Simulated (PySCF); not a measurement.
Gas-phase reaction: WCl₆ + 6 F ⇌ WF₆ + 6 Cl

Energies from PySCF, thermal terms from the rigid-rotor harmonic-oscillator model, ideal gas at 1 bar. † marks an energy on the PBE0/def2-TZVP geometry and frequencies; other levels use their own. MP2 freezes the core. Open shells (unrestricted): F (multiplicity 2), Cl (multiplicity 2); the rest are closed-shell singlets. Spin-orbit splitting is ignored; it lowers the true energy and changes the entropy of F, Cl. W: scalar-relativistic def2 core potential, no spin-orbit coupling. MP2 isn't extrapolated to the basis-set limit.

```json
[
 {"level": "BLYP/def2-TZVP†", "ΔH°(298 K), kJ": "-1116"},
 {"level": "M06-2X/def2-TZVP†", "ΔH°(298 K), kJ": "[?]"},
 {"level": "MP2/def2-SVP†", "ΔH°(298 K), kJ": "[?]"},
 {"level": "MP2/def2-TZVPP†", "ΔH°(298 K), kJ": "-983"},
 {"level": "PBE/def2-SVP", "ΔH°(298 K), kJ": "-1096"},
 {"level": "PBE0/def2-SVP†", "ΔH°(298 K), kJ": "-974"},
 {"level": "PBE0/def2-TZVP", "ΔH°(298 K), kJ": "[?]"},
 {"level": "LDA/def2-TZVP†", "ΔH°(298 K), kJ": "[?]"},
 {"level": "ωB97M-V/def2-TZVP†", "ΔH°(298 K), kJ": "-993"}
]
```

**Question.** Complete the blanks.

**Answer.** 
- M06-2X/def2-TZVP†, ΔH°(298 K), kJ: -980
- MP2/def2-SVP†, ΔH°(298 K), kJ: -1033
- PBE0/def2-TZVP, ΔH°(298 K), kJ: -933
- LDA/def2-TZVP†, ΔH°(298 K), kJ: -1166
